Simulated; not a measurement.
Output of an unnamed-code run (abridged):

```
WARN basis.ecutwfc = 420 eV, the default
WARN dft: RAYON_NUM_THREADS=1 ignored (pool sized by the plan → 1); use --threads N
Pseudopotentials: kind: paw
Pseudopotential: F, paw, valence charge 7
Pseudopotential: H, paw, valence charge 1
Pseudopotential: Al, paw, valence charge 3
Pseudopotential: O, paw, valence charge 6
Pseudopotential: Mg, paw, valence charge 10
Crystal: 26 atoms, lattice volume = 242.395 Å³
Basis set: ecut = 420 eV, 4737 PW (Γ), exchange–correlation on 96×96×96 points (8 copies of the dense FFT grid, shifted against one another)
Bands: 90, of which v1, the nominal top of the filled ones, is band 64 counted from 1 (63 counted from 0)
Symmetry: 1 space group operations
Space group: P1 (ITA 1), of the structure as read, at distance tolerance 6.2e-5 Å
k-points: 76 of 150 (time reversal used)
PAW frozen core: F, regenerated for the run's functional, and the local potential with it
PAW frozen core: Al, regenerated for the run's functional, and the local potential with it
PAW frozen core: O, regenerated for the run's functional, and the local potential with it
PAW frozen core: Mg, regenerated for the run's functional, and the local potential with it
Initial density: superposition of atomic densities (neutral atoms: chi_scale 0, normalization atom), corrected by the library's trained network
Initial wavefunctions: pseudopotential atomic-orbital guess
Eigensolver: davidson
Functional: x = pbesol(κ = 0.804, μ = 0.12345679012345678), c = pbesol(β = 0.046)
SCF iter   1: F=—  HF=-15266.229917 eV  |F-HF|=—  |Δ(HF+E_count)|=         —  Δρ=1.20e-2  dr2=2.10e-1  ethr=1.77e-3  ⟨swp⟩=5.9  Hψ=29601  notcnv=0  defer=684
all-band conjugate gradients solve this SCF's bands
preconditioner: auto → Resta (q_TF=auto, 2.453 Å⁻¹)
SCF iter   2: F=—  HF=-15266.147044 eV  |F-HF|=—  |Δ(HF+E_count)|=   8.29e-2  S|Δr|=    0.00e0  Δρ=2.21e-3  dr2=4.24e-3  ethr=1.64e-4  ⟨swp⟩=2.3  Hψ=12113  notcnv=0  defer=1583
SCF iter   3: F=—  HF=-15266.143468 eV  |F-HF|=—  |Δ(HF+E_count)|=   3.58e-3  S|Δr|=    0.00e0  Δρ=9.69e-4  dr2=1.36e-3  ethr=3.31e-6  ⟨swp⟩=3.1  Hψ=13031  notcnv=0  defer=1583
SCF iter   4: F=—  HF=-15266.143167 eV  |F-HF|=—  |Δ(HF+E_count)|=   3.01e-4  S|Δr|=    0.00e0  Δρ=5.20e-4  dr2=3.64e-4  ethr=1.06e-6  ⟨swp⟩=2.0  Hψ=8753  notcnv=0  defer=1583
SCF iter   5: F=—  HF=-15266.142942 eV  |F-HF|=—  |Δ(HF+E_count)|=   2.25e-4  S|Δr|=    0.00e0  Δρ=1.44e-4  dr2=2.59e-5  ethr=2.84e-7  ⟨swp⟩=2.0  Hψ=8543  notcnv=0  defer=1583
SCF iter   6: F=—  HF=-15266.142696 eV  |F-HF|=—  |Δ(HF+E_count)|=   2.46e-4  S|Δr|=    0.00e0  Δρ=4.10e-5  dr2=2.67e-6  ethr=2.02e-8  ⟨swp⟩=2.0  Hψ=9510  notcnv=0  defer=1583
SCF iter   7: F=—  HF=-15266.142697 eV  |F-HF|=—  |Δ(HF+E_count)|=   7.48e-7  S|Δr|=    0.00e0  Δρ=1.44e-5  dr2=3.25e-7  ethr=2.09e-9  ⟨swp⟩=2.8  Hψ=9993  notcnv=0  defer=1583
SCF iter   8: F=-15266.142697 eV  HF=-15266.142697 eV  |F-HF|=5.36e-8  |Δ(HF+E_count)|=   2.46e-7  S|Δr|=    0.00e0  Δρ=2.99e-6  dr2=1.96e-8  ethr=7.81e-11  ⟨swp⟩=14.6  Hψ=41768  notcnv=0
SCF 1 converged in 8 iterations: F = -15266.142697 eV  dr2 = 1.96e-8
SCF converged after 8 iterations
Stability not checked (fill_not_monotonic)
Free energy (F): -15266.142697 eV
Harris-Foulkes:  -15266.142697 eV  (|F-HF|=5.36e-8)
Internal energy: -15266.142697 eV  (E = F + TS)
E sigma→0 (E₀):  -15266.142697 eV
Fermi energy:    3.901158 eV
Step filling:    the computed levels leave a gap of 6.6226 eV = 66.7 smearing widths
--- Per-component energies (eV) ---
  E_band       = -1463.889129
  E_kinetic    = 3123.642948
  E_local      = -12413.485592  (includes V_loc(G=0)·N_el)
  E_nonlocal   = 1167.675983
  E_hartree    = 4580.928321
  E_xc         = -1289.962137
  E_vxc        = -1619.577370  (∫ρ·V_xc dr)
  E_paw        = -4036.888808  (= ΣΔE_a)
  E_vpaw       = -884.022170  (= ΣTr[D̂ρ^β])
  E_aug_tail   = 0.018460  (compensation charges beyond the density's cutoff)
  E_ewald      = -6398.793453
  E_core_change = 0.721581  (= ΣΔE_core)
  E_smearing   = -0.000000  (= −TS)
  E_closure    = 0.000000  (closes the sum)
  Σ components = -15266.142697   (vs F -15266.142697, Δ=0.00e0)
--- Forces (eV/Å), atoms counted from 1 ---
  atom   1  F      0.17430797     0.10791858     0.01357175
  atom   2  F     -0.01170433    -0.02476089    -0.07092562
  atom   3  F     -0.21887881     0.65919914     0.55418496
  atom   4  F     -0.46600280     0.37161206    -0.13862407
  atom   5  F      0.01567510     0.29284993     0.51459839
  atom   6  F     -0.18804788    -0.50294402     0.33641234
   [... 15 lines left out ...]
  atom  22  O     -3.89386353     4.01007260   -10.75159588
  atom  23  O      1.33819655     3.73473815    10.88054359
  atom  24  O      2.73594442    -4.31318798    10.88235031
  atom  25  Mg     0.18135441    -0.29766114    -0.29424340
  atom  26  Mg     0.41978670    -0.00945517    -0.06163410
  max |Σ_I F_I| component: 3.52e-5 eV/Å
--- Stress (GPa, compression-positive) ---
       27.645647      -1.123211       1.489451
       -1.123212       3.452132      -0.157204
        1.489452      -0.157204      13.133750
  P = ⅓ Tr σ = 14.7438 GPa (147.438 kbar)
  The stress holds the Pulay correction. Without it, at fixed plane waves, as pw.x and ABINIT print it: P = 13.8923 GPa
--- Band table (eV; the first three rows and the last of 76) ---
  k-point 0: bands = ["-70.3850", "-70.2620", "-37.3483", "-37.3441", "-37.3312", "-37.2282", "-37.2224", "-37.2092", "-21.0946", "-20.5032", "-20.2793", "-20.0289", "-19.9644", "-19.9444", "-19.9069", "-19.8392", "-19.7489", "-19.5295", "-19.1430", [...]
  k-point 1: bands = ["-70.3850", "-70.2620", "-37.3483", "-37.3441", "-37.3312", "-37.2282", "-37.2224", "-37.2092", "-21.0564", "-20.5969", "-20.2235", "-20.0460", "-19.9707", "-19.9479", "-19.9066", "-19.8399", "-19.7130", "-19.5432", "-19.1409", [...]
  k-point 2: bands = ["-70.3850", "-70.2620", "-37.3483", "-37.3441", "-37.3312", "-37.2282", "-37.2224", "-37.2092", "-20.9603", "-20.7471", "-20.1772", "-20.0762", "-19.9645", "-19.9566", "-19.8938", "-19.8439", "-19.6526", "-19.5796", "-19.1371", [...]
  k-point 75: bands = ["-70.3850", "-70.2620", "-37.3483", "-37.3441", "-37.3312", "-37.2282", "-37.2224", "-37.2092", "-20.9785", "-20.7212", "-20.1661", "-20.0439", "-20.0171", "-19.9591", "-19.9015", "-19.8068", "-19.7031", "-19.5671", [...]
```

The structure:

```
CELL_PARAMETERS angstrom
     -3.53185     5.06540     3.38725
      3.53185    -5.06540     3.38725
      3.53185     5.06540    -3.38725
ATOMIC_POSITIONS crystal
  F  0.19240 0.26975 0.32735
  F  0.44170 0.86260 0.16998
  F  0.80118 0.13378 0.07964
  F  0.55249 0.73184 0.42567
  F  0.80321 0.72291 0.67103
  F  0.55604 0.13454 0.83075
  F  0.19450 0.86713 0.92373
  F  0.44714 0.27795 0.57963
  F  0.57668 0.32810 0.24383
  F  0.43389 0.68275 0.75269
  H  0.96185 0.26181 0.50827
  H  0.25293 0.45053 0.99362
  H  0.04209 0.54837 0.30296
  H  0.74458 0.73826 0.19929
  H  0.03905 0.73360 0.48641
  H  0.74693 0.54942 0.01214
  H  0.95966 0.45185 0.70274
  H  0.25205 0.26319 0.79932
  Al 0.50064 0.49900 0.50367
  Al 0.50074 0.00085 0.00040
  O  0.86466 0.27826 0.57912
  O  0.20038 0.28840 0.91673
  O  0.13166 0.71435 0.41125
  O  0.79787 0.71144 0.08384
  Mg 0.00543 0.00223 0.00010
  Mg 0.50023 0.99707 0.49584
```

Task: Write an input that gives this output.

Result: Other spellings and defaults could give the same log, and not every line can be read from it. The input that was run (DFT, PBEsol, plane waves, default PAW files made with PBE):

Input for the unnamed code:
```yaml
# MgAlH4O2F5
crystal:
  lattice:
    - [-3.531850, 5.065400, 3.387250]
    - [3.531850, -5.065400, 3.387250]
    - [3.531850, 5.065400, -3.387250]
  atoms:
    - { symbol: F, position: [0.192405, 0.269747, 0.327350] }
    - { symbol: F, position: [0.441704, 0.862598, 0.169978] }
    - { symbol: F, position: [0.801178, 0.133783, 0.079636] }
    - { symbol: F, position: [0.552494, 0.731841, 0.425673] }
    - { symbol: F, position: [0.803209, 0.722915, 0.671027] }
    - { symbol: F, position: [0.556043, 0.134544, 0.830749] }
    - { symbol: F, position: [0.194496, 0.867132, 0.923726] }
    - { symbol: F, position: [0.447142, 0.277946, 0.579631] }
    - { symbol: F, position: [0.576684, 0.328103, 0.243831] }
    - { symbol: F, position: [0.433887, 0.682749, 0.752693] }
    - { symbol: H, position: [0.961849, 0.261814, 0.508272] }
    - { symbol: H, position: [0.252934, 0.450531, 0.993625] }
    - { symbol: H, position: [0.042087, 0.548370, 0.302961] }
    - { symbol: H, position: [0.744580, 0.738261, 0.199295] }
    - { symbol: H, position: [0.039054, 0.733597, 0.486410] }
    - { symbol: H, position: [0.746927, 0.549422, 0.012142] }
    - { symbol: H, position: [0.959657, 0.451847, 0.702738] }
    - { symbol: H, position: [0.252053, 0.263192, 0.799323] }
    - { symbol: Al, position: [0.500637, 0.498999, 0.503669] }
    - { symbol: Al, position: [0.500744, 0.000846, 0.000396] }
    - { symbol: O, position: [0.864659, 0.278264, 0.579120] }
    - { symbol: O, position: [0.200380, 0.288399, 0.916725] }
    - { symbol: O, position: [0.131663, 0.714355, 0.411252] }
    - { symbol: O, position: [0.797872, 0.711444, 0.083836] }
    - { symbol: Mg, position: [0.005433, 0.002227, 0.000098] }
    - { symbol: Mg, position: [0.500230, -0.002926, 0.495845] }
kpoints:
  mp_grid: { grid: [5, 6, 5] }
hamiltonian:
  xc: pbesol
  pseudopotentials: { kind: paw }
scf:
  occupations: { method: cold, width: 0.0073 Ry }
output:
  forces: true
  eigenvalues: true
  stress: true
```

The starting cell comes from a database of published, mostly measured structures (it also holds non-ambient and calculated ones), without a prior relaxation at this level. Its atoms were displaced at random from the sites of space group no. 74. With a pressure of about 15 GPa the cell is away from its equilibrium volume at this level. Forces in this geometry exceed 1 eV/Å. The unnamed code's pressure includes its estimate of the finite-basis (Pulay) stress. Without the estimate this run gives 13.89 GPa.

The unnamed code is an electronic-structure program.
